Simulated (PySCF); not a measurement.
Gas-phase reaction: 2 AlH3 + 2 CH3CF3 + C2H2 (acetylene) ⇌ 2 Al(CH3)2F + CH2FCF3

Energies from PySCF, thermal terms from the rigid-rotor harmonic-oscillator model, ideal gas at 1 bar. † marks an energy on the PBE0/def2-TZVP geometry and frequencies. MP2 and CCSD(T) freeze the core. All species are closed-shell singlets. Methyl groups turn as free rotors in Al(CH3)2F. AlH3, Al(CH3)2F: computed as isolated molecules; such fragments, hydroxides, amides, oligomers or adducts are transient or little studied in the gas. MP2 isn't extrapolated to the basis-set limit; its ΔH°(298 K) is -759.2 kJ in def2-SVP and -821.2 kJ in def2-TZVPP. CCSD(T) isn't extrapolated to the basis-set limit; its ΔH°(298 K) is -725.6 kJ in def2-SVP and -788.2 kJ in def2-TZVPP. The harmonic model lacks anharmonicity and excited electronic states, which grow with temperature; levels with a mode under 35 cm⁻¹ are left out. Internal rotation in CH3CF3, CH2FCF3 is treated as a harmonic vibration of one conformer, which makes the entropy rough.

```
level                ΔE electronic, kJ  ΔH°(298 K), kJ  ΔS°(298 K), J/K  ΔG°(1200 K), kJ
-------------------  -----------------  --------------  ---------------  ---------------
CCSD(T)/def2-TZVPP†               -843            -788             -205             -535
MP2/def2-TZVPP†                   -876            -821             -205             -568
PBE/def2-TZVP†                    -849            -794             -205             -542
PBE0/def2-QZVP†                   -874            -820             -205             -567
PBE0/def2-SVP†                    -832            -777             -205             -524
r2SCAN/def2-TZVP†                 -872            -817             -205             -564
LDA/def2-TZVP†                    -894            -839             -205             -586
ωB97M-V/def2-TZVP†                -849            -794             -205             -541
ωB97X-V/def2-TZVP†                -846            -791             -205             -538
```
ΔH° is lowest at LDA/def2-TZVP† and highest at PBE0/def2-SVP†. No reference value is set beside these.
